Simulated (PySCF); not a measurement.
Gas-phase reaction: 2 SiHCl + 4 Cl = SiH2Cl2 + SiCl4

Energies from PySCF (xtb for GFN2), thermal terms from the rigid-rotor harmonic-oscillator model, ideal gas at 1 bar. † marks an energy on the PBE0/def2-TZVP geometry and frequencies; other levels use their own. MP2 freezes the core. 6-31G* has spherical d functions here. Open shells (unrestricted): Cl (multiplicity 2, electronic degeneracy 6); the rest are closed-shell singlets. GFN2 has no spin-polarisation term. Spin-orbit splitting is ignored; it lowers the true energy and changes the entropy of Cl. B3LYP is the form with VWN-RPA correlation. SiHCl: computed as isolated molecules; such fragments, hydroxides, amides, oligomers or adducts are transient or little studied in the gas. MP2 isn't extrapolated to the basis-set limit; its ΔH°(298 K) is -1520.5 kJ in def2-SVP and -1644.4 kJ in def2-TZVPP. The harmonic model lacks anharmonicity and excited electronic states, which grow with temperature; levels with a mode under 35 cm⁻¹ are left out.

| level | ΔE electronic, kJ | ΔH°(298 K), kJ | ΔS°(298 K), J/K | ΔG°(1200 K), kJ |
|---|---|---|---|---|
| B3LYP/def2-TZVP† | -1502 | -1482 | -557 | -815 |
| BLYP/def2-TZVP† | -1461 | -1442 | -557 | -774 |
| GFN2-xTB | -1444 | -1429 | -541 | -783 |
| HF/6-31G* | -1190 | -1169 | -563 | -494 |
| HF/def2-TZVP† | -1268 | -1248 | -557 | -581 |
| M06-2X/def2-TZVP† | -1601 | -1581 | -557 | -913 |
| MP2/def2-SVP† | -1540 | -1520 | -557 | -853 |
| LDA/def2-TZVP† | -1822 | -1803 | -557 | -1135 |
ΔH° is lowest at LDA/def2-TZVP† and highest at HF/6-31G*. No reference value is set beside these.
